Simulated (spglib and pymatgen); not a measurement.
An unreduced description of a crystal follows.

```yaml
crystal:
  lattice:
    - [-3.42595, 5.93391, 3.85834]
    - [10.27784, -5.93391, 0.00000]
    - [-10.27784, 5.93391, -3.85834]
  atoms:
    - { symbol: Al, position: [0.08928, 0.87978, 0.71166] }
    - { symbol: Al, position: [0.08928, 0.11443, 0.71166] }
    - { symbol: Al, position: [0.79323, 0.05303, 0.41561] }
    - { symbol: Er, position: [0.48999, 0.59817, 0.61237] }
    - { symbol: Er, position: [0.74090, 0.26605, 0.86328] }
    - { symbol: Er, position: [0.74090, 0.68302, 0.86328] }
    - { symbol: Ni, position: [0.32393, 0.84908, 0.44631] }
    - { symbol: Ni, position: [0.32393, 0.68242, 0.94631] }
    - { symbol: Ni, position: [0.32393, 0.01575, 0.94631] }
```

**Question.** Find the space group, the conventional cell and the occupied Wyckoff positions.

**Answer.** Hexagonal, point group -6m2, Pearson symbol hP9; the primitive cell holds 9 atoms. Sites, in one of the equivalent choices of origin:

Space group P-62m (No. 189); a = b = 6.8519 Å, c = 3.8583 Å, α = β = 90.00°, γ = 120.00°

| atom | site | symmetry | x | y | z |
|---|---|---|---|---|---|
| Er | 3g | m2m | 0.5830 | 0.5830 | 0.5000 |
| Al | 3f | m2m | 0.2347 | 0.2347 | 0.0000 |
| Ni | 2c | -6.. | 0.3333 | 0.6667 | 0.0000 |
| Ni | 1b | -62m | 0.0000 | 0.0000 | 0.5000 |

The structure is the DFT-relaxed one (GGA, GGA+U or r2SCAN) of Materials Project entry mp-1078826. Worked out with spglib and pymatgen to 0.01 Å.
